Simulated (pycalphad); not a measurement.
CALPHAD calculation (pycalphad, COST 507 light-alloy database (1999)), 1 atm. These are 1990s assessments: newer ones move some temperatures and phases.

Molar enthalpy of Sn-0.9988Al (wt.%) in equilibrium (SER reference):

```json
[
 {"T (K)": "650", "H (kJ/mol)": "17.91", "phases": "liquid"},
 {"T (K)": "630", "H (kJ/mol)": "17.33", "phases": "liquid"},
 {"T (K)": "610", "H (kJ/mol)": "16.76", "phases": "liquid"},
 {"T (K)": "590", "H (kJ/mol)": "16.19", "phases": "liquid"},
 {"T (K)": "580", "H (kJ/mol)": "15.90", "phases": "liquid"},
 {"T (K)": "570", "H (kJ/mol)": "15.61", "phases": "liquid"},
 {"T (K)": "550", "H (kJ/mol)": "14.84", "phases": "liquid + fcc"},
 {"T (K)": "530", "H (kJ/mol)": "14.08", "phases": "liquid + fcc"},
 {"T (K)": "510", "H (kJ/mol)": "13.34", "phases": "liquid + fcc"},
 {"T (K)": "500", "H (kJ/mol)": "6.02", "phases": "bct (Sn) + fcc"},
 {"T (K)": "490", "H (kJ/mol)": "5.69", "phases": "bct (Sn) + fcc"},
 {"T (K)": "470", "H (kJ/mol)": "5.04", "phases": "bct (Sn) + fcc"},
 {"T (K)": "450", "H (kJ/mol)": "4.40", "phases": "bct (Sn) + fcc"},
 {"T (K)": "430", "H (kJ/mol)": "3.78", "phases": "bct (Sn) + fcc"},
 {"T (K)": "410", "H (kJ/mol)": "3.18", "phases": "bct (Sn) + fcc"},
 {"T (K)": "390", "H (kJ/mol)": "2.58", "phases": "bct (Sn) + fcc"},
 {"T (K)": "370", "H (kJ/mol)": "2.00", "phases": "bct (Sn) + fcc"},
 {"T (K)": "350", "H (kJ/mol)": "1.43", "phases": "bct (Sn) + fcc"},
 {"T (K)": "330", "H (kJ/mol)": "0.87", "phases": "bct (Sn) + fcc"},
 {"T (K)": "310", "H (kJ/mol)": "0.33", "phases": "bct (Sn) + fcc"}
]
```

Cooling from 570 K to 500 K, across the freezing range, releases 9.6 kJ/mol, or 83.6 J/g. The slope is 29 J/(mol K) in the liquid and 33 J/(mol K) just below the solidus, where it includes any heat of precipitation. Liquidus 568 K, solidus 502 K. Changes were sought between steps of 10 K, so a narrower field can be missed.
